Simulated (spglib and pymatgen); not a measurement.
## Nd(MnCo₂)₄ in I4/mmm

```cif
data_Co16Mn8Nd2
_chemical_formula_sum 'Nd2 Mn8 Co16'
_space_group_name_H-M_alt 'I4/mmm'
_space_group_IT_number 139
_space_group_name_Hall '-I 4 2'
_cell_length_a 8.45635
_cell_length_b 8.45635
_cell_length_c 4.53717
_cell_angle_alpha 90.000
_cell_angle_beta 90.000
_cell_angle_gamma 90.000
loop_
_atom_site_label
_atom_site_type_symbol
_atom_site_symmetry_multiplicity
_atom_site_Wyckoff_symbol
_atom_site_fract_x
_atom_site_fract_y
_atom_site_fract_z
_atom_site_occupancy
Nd1 Nd 2 a 0.00000 0.00000 0.00000 1
Mn1 Mn 8 f 0.25000 0.25000 0.25000 1
Co1 Co 8 i 0.00000 0.36083 0.00000 1
Co2 Co 8 j 0.00000 0.23193 0.50000 1
```

Problem. How many optical modes are there at Γ, of which symmetry, and which show in IR and Raman spectra?

Solution. Point group 4/mmm, 13 atoms in the primitive cell, 39 modes. Γ = 2A1g + 2A2g + 2B1g + 2B2g + 2Eg + A1u + 5A2u + 2B1u + 3B2u + 8Eu. Acoustic: A2u + Eu. IR active: 4A2u + 7Eu. Raman active: 2A1g + 2B1g + 2B2g + 2Eg. Silent: 2A2g + A1u + 2B1u + 3B2u. (Labels as in phonopy's character tables, standard setting.)

Problem. State what symmetry allows for the dielectric, piezoelectric and elastic tensors.

Solution. 
| Item | Value |
|---|---|
| Point group | 4/mmm |
| Centre of inversion | yes |
| Chiral (Sohncke) group | no |
| Spontaneous polarisation | forbidden |
| Dielectric tensor | 2 independent; non-zero ε11, ε22, ε33 |
| Piezoelectric tensor | all zero |
| Elastic tensor | 6 independent; non-zero C11, C12, C13, C22, C23, C33, C44, C55, C66 |

(Cartesian frame: a along x, b in the xy plane; Voigt indices.)

Structure: Materials Project mp-1104681, relaxed with DFT. Analysis: spglib and pymatgen, 0.01 Å.
